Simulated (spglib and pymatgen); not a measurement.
**Ho2Cr2C3: a form to analyse**

```cif
data_C6Cr4Ho4
_chemical_formula_sum 'Ho4 Cr4 C6'
_space_group_name_H-M_alt 'C2/m'
_space_group_IT_number 12
_space_group_name_Hall '-C 2y'
_cell_length_a 10.40509
_cell_length_b 3.36264
_cell_length_c 5.49468
_cell_angle_alpha 90.000
_cell_angle_beta 105.717
_cell_angle_gamma 90.000
loop_
_atom_site_label
_atom_site_type_symbol
_atom_site_symmetry_multiplicity
_atom_site_Wyckoff_symbol
_atom_site_fract_x
_atom_site_fract_y
_atom_site_fract_z
_atom_site_occupancy
Ho1 Ho 4 i 0.39425 0.00000 0.18401 1
Cr1 Cr 4 i 0.15602 0.00000 0.38651 1
C1 C 4 i 0.21423 0.50000 0.26985 1
C2 C 2 c 0.50000 0.50000 0.50000 1
```

Problem. List the strongest reflections for Co Kα radiation (λ = 1.79026 Å).

Solution. Simulated powder pattern, Co Kα, λ = 1.79026 Å (kinematic, ideal powder, no thermal factors, no anomalous dispersion; the 30 strongest lines at most, above 1 %, up to 2θ = 90°):

```
2θ (°)  I/Imax (%)       hkl
------  ----------  --------
24.27           29  (-2 0 1)
32.22           42     (201)
32.62           41     (110)
39.42           47  (-2 0 2)
39.57           16     (002)
39.77          100     (111)
41.18           24  (-4 0 1)
41.89           35     (400)
45.06           88  (-3 1 1)
49.76           26  (-1 1 2)
50.10           16     (202)
52.55           10     (311)
61.02          6.8     (003)
62.68           21     (510)
64.34           18     (020)
66.89           12  (-6 0 2)
67.23           14     (312)
67.92           12  (-1 1 3)
69.73           11  (-3 1 3)
71.35          7.2     (511)
73.79          9.4     (221)
73.88          7.3     (113)
74.38          8.4     (601)
78.13           14  (-2 2 2)
79.09           13  (-5 1 3)
79.29          7.3  (-4 2 1)
79.77           11     (420)
82.36          9.8  (-7 1 1)
85.65          7.7  (-7 1 2)
85.73          6.9     (222)
```

Coordinates from mp-8499 of the Materials Project (computed, not measured). Analysis: spglib and pymatgen, 0.01 Å.
